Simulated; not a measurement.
Relaxation of cell and atoms of CaMg6V (P1, 8 atoms in the cell) at several settings

```yaml
crystal:
  lattice:
    - [5.22393, 0.00000, 0.00000]
    - [0.00000, 3.26148, 5.59541]
    - [0.00000, -3.26148, 5.59541]
  atoms:
    - { symbol: Ca, position: [0.49738, 0.83963, 0.83221] }
    - { symbol: Mg, position: [0.49561, 0.82706, 0.32931] }
    - { symbol: Mg, position: [0.48781, 0.33488, 0.82912] }
    - { symbol: Mg, position: [0.99533, 0.65743, 0.17963] }
    - { symbol: Mg, position: [0.02516, 0.17809, 0.64802] }
    - { symbol: Mg, position: [0.99809, 0.65082, 0.66631] }
    - { symbol: Mg, position: [0.98893, 0.16669, 0.17458] }
    - { symbol: V, position: [0.51169, 0.34541, 0.34083], spin: 2.0 }
```
(The spins are starting values, not results.)

Base: PBEsol, PAW files made with PBE. Its settings: basis.ecutwfc = 420 eV; kpoints.mp_grid.grid = 4 3 3; kpoints.mp_grid.shift = 0.5 0.5 0.5; hamiltonian.xc = pbesol; hamiltonian.pseudopotentials = {kind: paw} (the program's default PAW files); magnetization.spin_polarized = true; scf.occupations.method = methfessel_paxton; scf.occupations.width = 0.272 eV. Starting volume 23.83 Å³ per atom.

Each line gives the change from the base single point and the result:

- relax: default → cell and atoms; relax.cell.p_target: default → -2 GPa: pressure -2.01 GPa; largest force (vector length) 0.002 eV/Å; final cell a = 4.910 Å, b = 6.391 Å, c = 6.391 Å, α = 75.25°, β = 90.00°, γ = 90.00°; final volume per atom 24.24 Å³; relaxation steps 15; free energy against the base single point -35.4 meV/atom.
- hamiltonian.xc: pbesol → revpbe; relax: default → cell and atoms [DFT, revPBE, plane waves, PAW files made with PBE]: pressure 0.00 GPa; largest force (vector length) 0.005 eV/Å; final cell a = 4.933 Å, b = 6.380 Å, c = 6.379 Å, α = 74.91°, β = γ = 90.00°; final volume per atom 24.23 Å³; relaxation steps 17.

The starting cell comes from a database of computed structures (which also holds hypothetical and non-ambient phases and stackings), without a prior relaxation at this level. Its atoms were displaced at random from the sites of space group no. 38. With one magnetic atom in the cell only a parallel order is possible. The program's pressure includes its estimate of the finite-basis (Pulay) stress.

Left out of this page: 1 run of the series outside the window shown, repeating another row's setting, or not comparable.

Keys are those of the program.
